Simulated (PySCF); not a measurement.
Gas-phase reaction: H2SiNH + 4 NH2 → NH3 + Si(NH2)4

Computed with PySCF and rigid-rotor harmonic-oscillator thermochemistry at 1 bar. † marks an energy on the PBE0/def2-TZVP geometry and frequencies; other levels use their own. MP2 freezes the core. 6-31G* has spherical d functions here. Open shells (unrestricted): NH2 (multiplicity 2); the rest are closed-shell singlets. B3LYP is the form with VWN-RPA correlation. H2SiNH, Si(NH2)4: computed as isolated molecules; such fragments, hydroxides, amides, oligomers or adducts are transient or little studied in the gas. MP2 isn't extrapolated to the basis-set limit.

| level | ΔH°(298 K), kJ |
|---|---|
| B3LYP/6-31G* | [?] |
| MP2/def2-TZVPP† | -1376 |
| PBE/def2-SVP | [?] |
| PBE0/def2-TZVP | -1291 |
| r2SCAN/def2-TZVP† | -1263 |

Problem. Complete the blanks.

Solution. 
- B3LYP/6-31G*, ΔH°(298 K), kJ: -1204
- PBE/def2-SVP, ΔH°(298 K), kJ: -1282
